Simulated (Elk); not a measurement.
**Input and output of a self-consistent single point for YSI (P1, 3 atoms in the cell) (Elk)**

Method of the run: Elk with PBEsol, all-electron FP-LAPW, Elk's shipped species files, APW+lo basis with extra local orbitals.

The input file:

```
tasks
  0

xctype
  22

tforce
  .true.

rgkmax
  7.5

gmaxvr
  18.0

lmaxapw
  10

lmaxo
  8

nxlo
  2

lorbcnd
  .true.

lradstp
  2

nrmtscf
  2.0

rmtscf
  0.96

lmaxi
  4

stype
  3

swidth
  0.000734986

avec
    8.5864057120   -0.0000000993    0.0000000000
   -4.2932027700    7.4360455234    0.0000000000
    0.0000000000    0.0000000000    9.7180677740

atoms
  3   : nspecies
  'Y.in'   : spfname
  1   : natoms; atposl, bfcmt below
  0.0047820000  0.0080250000  0.0109450000    0.0 0.0 0.0
  'S.in'   : spfname
  1   : natoms; atposl, bfcmt below
  0.3364020000  0.6684770000  -0.0002360000    0.0 0.0 0.0
  'I.in'   : spfname
  1   : natoms; atposl, bfcmt below
  0.6588160000  0.3234980000  0.4892910000    0.0 0.0 0.0

ngridk
  4 4 4
```

The program printed (abridged):

```
│ Elk code version 10.2.4 │

All units are atomic (Hartree, Bohr, etc.)

│ Ground-state run starting from atomic densities │

Lattice vectors :
   8.586405712     -0.9930000000E-07   0.000000000
  -4.293202770       7.436045523       0.000000000
   0.000000000       0.000000000       9.718067774

Unit cell volume      :    620.4879699
Brillouin zone volume :   0.3997663540

Muffin-tin inner radius fraction :   0.1000000000E-01

Nuclei treated as point charges

Species :    1 (Y)
 parameters loaded from : Y.in
 name : yttrium
 nuclear charge    :   -39.00000000
 electronic charge :    39.00000000
 atomic mass :    162065.4502
 muffin-tin radius :    2.496000000
 number of radial points in muffin-tin :   1199
 atomic positions (lattice), magnetic fields (Cartesian) :
   1 :   0.00000000  0.00000000  0.00000000    0.00000000  0.00000000  0.00000000

Species :    2 (S)
 parameters loaded from : S.in
 name : sulphur
 nuclear charge    :   -16.00000000
 electronic charge :    16.00000000
 atomic mass :    58450.91926
 muffin-tin radius :    2.112000000
 number of radial points in muffin-tin :    799
 atomic positions (lattice), magnetic fields (Cartesian) :
   1 :   0.33162000  0.66045200  0.98881900    0.00000000  0.00000000  0.00000000

Species :    3 (I)
 parameters loaded from : I.in
 name : iodine
 nuclear charge    :   -53.00000000
 electronic charge :    53.00000000
 atomic mass :    231332.6970
 muffin-tin radius :    2.496000000
 number of radial points in muffin-tin :   1199
 atomic positions (lattice), magnetic fields (Cartesian) :
   1 :   0.65403400  0.31547300  0.47834600    0.00000000  0.00000000  0.00000000

Total number of atoms per unit cell :    3

Spin treatment :
 spin-unpolarised

Number of Bravais lattice symmetries :   24
Number of crystal symmetries         :    1
Crystal has no inversion symmetry
Complex Hermitian eigensolver will be used

k-point grid :      4     4     4
   [... lines left out ...]
Maximum |G| for potential and density :    18.00000000
 potential will be trimmed for |G| > 2 gkmax
Constant for pseudocharge density :   11
Radial integration step length :    2

G-vector grid sizes :     50    50    56
Number of G-vectors :    61069

Maximum angular momentum used for
 APW functions                      :   10
 outer part of muffin-tin           :    8
 inner part of muffin-tin           :    4

Total nuclear charge    :   -108.0000000
Total core charge       :    74.00000000
Total valence charge    :    34.00000000
Total excess charge     :    0.000000000
Total electronic charge :    108.0000000

Effective Wigner radius, rₛ :    1.111067217

Number of empty states         :   12
Total number of valence states :   29
Total number of core states    :   74

Conduction state local-orbitals added automatically
Total number of local-orbitals :  320

Exchange-correlation functional :     22     0     0
 PBEsol, Phys. Rev. Lett. 100, 136406 (2008)
 gradient requirement :    1
 generalised gradient approximation (GGA)

Smearing type :    3
 Fermi-Dirac
Smearing width :   0.7349860000E-03
Effective electronic temperature (K) :    232.0902224

Mixing type :    3
 Broyden mixing, J. Phys. A: Math. Gen. 17, L317 (1984)

Kohn-Sham potential initialised from atomic data
│ Self-consistent loop started │
│ Loop number : 1 │
 total energy                :     -10906.9541345
│ Loop number : 2 │
 total energy                :     -10906.9440281
RMS change in Kohn-Sham potential (target) :   0.2130840066     (  0.1000000000E-05)
Absolute change in total energy (target)   :   0.1010632587E-01 (  0.1000000000E-03)
│ Loop number : 3 │
 total energy                :     -10906.5712357
RMS change in Kohn-Sham potential (target) :   0.2022288953     (  0.1000000000E-05)
Absolute change in total energy (target)   :   0.3753190104     (  0.1000000000E-03)
│ Loop number : 4 │
 total energy                :     -10902.9313763
RMS change in Kohn-Sham potential (target) :   0.1142302347     (  0.1000000000E-05)
Absolute change in total energy (target)   :    3.733689158     (  0.1000000000E-03)
│ Loop number : 5 │
 total energy                :     -10900.3164284
RMS change in Kohn-Sham potential (target) :   0.4405282105E-01 (  0.1000000000E-05)
Absolute change in total energy (target)   :    3.548370172     (  0.1000000000E-03)
   [... lines left out ...]
Absolute change in total energy (target)   :   0.6304523406E-02 (  0.1000000000E-03)
│ Loop number : 12 │
 total energy                :     -10898.6119826
RMS change in Kohn-Sham potential (target) :   0.5205678538E-05 (  0.1000000000E-05)
Absolute change in total energy (target)   :   0.2574781025E-02 (  0.1000000000E-03)
│ Loop number : 13 │
 total energy                :     -10898.6119114
RMS change in Kohn-Sham potential (target) :   0.9692050828E-06 (  0.1000000000E-05)
Absolute change in total energy (target)   :   0.7148840941E-03 (  0.1000000000E-03)
│ Loop number : 14 │
 total energy                :     -10898.6118738
RMS change in Kohn-Sham potential (target) :   0.2731839675E-06 (  0.1000000000E-05)
Absolute change in total energy (target)   :   0.2163469471E-03 (  0.1000000000E-03)
│ Loop number : 15 │
 total energy                :     -10898.6118468
RMS change in Kohn-Sham potential (target) :   0.1298627214E-06 (  0.1000000000E-05)
Absolute change in total energy (target)   :   0.8101515414E-04 (  0.1000000000E-03)
Convergence targets achieved

│ Loop number : 16 │

Energies :
 Fermi                       :     0.202497214637
 sum of eigenvalues          :     -6559.55284422
 electron kinetic            :      11432.2460388
 core electron kinetic       :      11171.5453207
 Coulomb                     :     -22019.4380798
 Coulomb potential           :     -17582.7358926
 nuclear-nuclear             :     -909.479494106
 electron-nuclear            :     -24637.1812787
 Hartree                     :      3527.22269302
 Madelung                    :     -13228.0701334
 xc potential                :     -409.062990412
 exchange                    :     -305.229107134
 correlation                 :     -6.19068014276
 electron entropic           :    -0.151123316234E-11
 total energy                :     -10898.6118282

Density of states at Fermi energy :   0.1360658651E-06
 (states/Hartree/unit cell)

Estimated indirect band gap :   0.4457814044E-01
 from k-point      1 to k-point      1
Estimated direct band gap   :   0.4457814044E-01
 at k-point      1

Charges :
 core                        :    74.00000000
 valence                     :    34.00000000
 interstitial                :    6.560176397
 muffin-tins (core leakage)
  species :    1 (Y)
   atom    1                 :    36.51962763     (  0.1763777078E-04)
  species :    2 (S)
   atom    1                 :    14.32753848     (  0.1292408998E-03)
  species :    3 (I)
   atom    1                 :    50.59265750     (  0.3735335597E-03)
 total in muffin-tins        :    101.4398236
 total calculated charge     :    107.9996272
 total charge                :    108.0000000
 error                       :   0.3728139187E-03

│ Self-consistent loop stopped │

Forces :
 species :    1 (Y)
  atom :    1
   Hellmann-Feynman          :     0.00432316   -0.02116297   -0.00468203
   IBS                       :    -0.00310779    0.01890527    0.00851546
   total force               :     0.00121536   -0.00225770    0.00383343
   total magnitude           :     0.00461189
 species :    2 (S)
  atom :    1
   Hellmann-Feynman          :     0.00078442   -0.00265203   -0.00213355
   IBS                       :    -0.00241475    0.00429252   -0.00105135
   total force               :    -0.00163033    0.00164049   -0.00318490
   total magnitude           :     0.00393609
 species :    3 (I)
  atom :    1
   Hellmann-Feynman          :     0.00106313    0.00813091    0.00298802
   IBS                       :    -0.00064817   -0.00751370   -0.00363655
   total force               :     0.00041497    0.00061721   -0.00064853
   total magnitude           :     0.00098678
```

The run converged in 16 iterations. The count includes the last loop, which Elk runs after its targets are met.

The starting cell comes from a database of computed structures (which also holds hypothetical and non-ambient phases and stackings), without a prior relaxation at this level. Its atoms were displaced at random from the sites of space group no. 187. Spin-orbit coupling is off. Values depend on the basis (sphere radii, cutoffs, local orbitals), which need not be converged. Another mesh or the band path of this cell gives a smaller gap, so this value is not converged in the mesh.

Cost on one core of a shared machine: roughly 5 min.
